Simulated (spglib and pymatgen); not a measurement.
Space group Pm-3m (No. 221); a = b = c = 3.654 Å, α = β = γ = 90.00°

| atom | site | symmetry | x | y | z |
|---|---|---|---|---|---|
| Gd | 1a | m-3m | 0.0000 | 0.0000 | 0.0000 |
| Ag | 1b | m-3m | 0.5000 | 0.5000 | 0.5000 |

Q: Which reflections appear in the electron diffraction pattern down [001]?

A: one of each Friedel pair, out to 0.87 1/Å (kinematic intensities, thin crystal, no double diffraction; above 0.5 % of the strongest):

| hkl | g (1/Å) | d (Å) | I (%) |
|---|---|---|---|
| 100 | 0.274 | 3.654 | 4.3 |
| 010 | 0.274 | 3.654 | 4.3 |
| 110 | 0.387 | 2.584 | 100 |
| 1 -1 0 | 0.387 | 2.584 | 100 |
| 200 | 0.547 | 1.827 | 58 |
| 020 | 0.547 | 1.827 | 58 |
| 210 | 0.612 | 1.634 | 0.5 |
| 2 -1 0 | 0.612 | 1.634 | 0.5 |
| 120 | 0.612 | 1.634 | 0.5 |
| 1 -2 0 | 0.612 | 1.634 | 0.5 |
| 220 | 0.774 | 1.292 | 29 |
| 2 -2 0 | 0.774 | 1.292 | 29 |
| 310 | 0.865 | 1.155 | 22 |
| 3 -1 0 | 0.865 | 1.155 | 22 |
| 130 | 0.865 | 1.155 | 22 |
| 1 -3 0 | 0.865 | 1.155 | 22 |

Structure: Materials Project mp-542779, relaxed with DFT. Analysis: spglib and pymatgen, 0.01 Å.
